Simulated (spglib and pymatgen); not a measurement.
**Cs2InAgBr6: one structure**

Space group Fm-3m (No. 225); a = b = c = 11.224 Å, α = β = γ = 90.00°

```
atom  site  symmetry       x       y       z
----  ----  --------  ------  ------  ------
Cs      8c      -43m  0.2500  0.2500  0.2500
In      4a      m-3m  0.0000  0.0000  0.0000
Ag      4b      m-3m  0.5000  0.5000  0.5000
Br     24e      4m.m  0.0000  0.0000  0.2440
```

List the spots of the zero-order Laue zone for the beam along [210].

one of each Friedel pair, out to 0.53 1/Å (kinematic intensities, thin crystal, no double diffraction; above 0.5 % of the strongest):

```csv
hkl,g (1/Å),d (Å),I (%)
002,0.178,5.612,1.4
004,0.356,2.806,100
2 -4 0,0.398,2.510,1.3
2 -4 2,0.436,2.291,7.1
2 -4 -2,0.436,2.291,7.1
2 -4 4,0.535,1.871,0.9
2 -4 -4,0.535,1.871,0.9
006,0.535,1.871,1.0
```

Coordinates from mp-1113554 of the Materials Project (computed, not measured). (spglib and pymatgen; tolerance 0.01 Å.)
